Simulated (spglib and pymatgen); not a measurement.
Simulated powder pattern, Fe Kα, λ = 1.93735 Å (kinematic, ideal powder, no thermal factors, no anomalous dispersion; the 14 strongest lines at most, above 1 %, up to 2θ = 90°):

| 2θ (°) | I/Imax (%) |
|---|---|
| 56.16 | 100 |
| 65.55 | 32 |
| 66.43 | 15 |

Task: Pick the candidate that matches the pattern.
A. Nb(GaNi4)3, P4/mmm (No. 123), a = b = 3.5790 Å, c = 14.1463 Å, α = β = γ = 90.00°
B. Sm2GaNi2, Immm (No. 71), a = 4.2363 Å, b = 5.3605 Å, c = 8.3768 Å, α = β = γ = 90.00°
C. Ga2NiO4, Imma (No. 74), a = 5.7903 Å, b = 5.9144 Å, c = 8.2641 Å, α = β = γ = 90.00°
D. NbNiTe5, Cmcm (No. 63), a = 3.7097 Å, b = 13.8230 Å, c = 15.1482 Å, α = β = γ = 90.00°

Result: A, Nb(GaNi4)3, P4/mmm (No. 123), a = b = 3.5790 Å, c = 14.1463 Å, α = β = γ = 90.00°

Other candidates: NbNiTe5, DFT-relaxed, Materials Project mp-8999; Ga2NiO4, DFT-relaxed, Materials Project mp-35236; Sm2GaNi2, DFT-relaxed, Materials Project mp-1206871.

Coordinates from mp-1220743 of the Materials Project (computed, not measured). (spglib and pymatgen; tolerance 0.01 Å.)
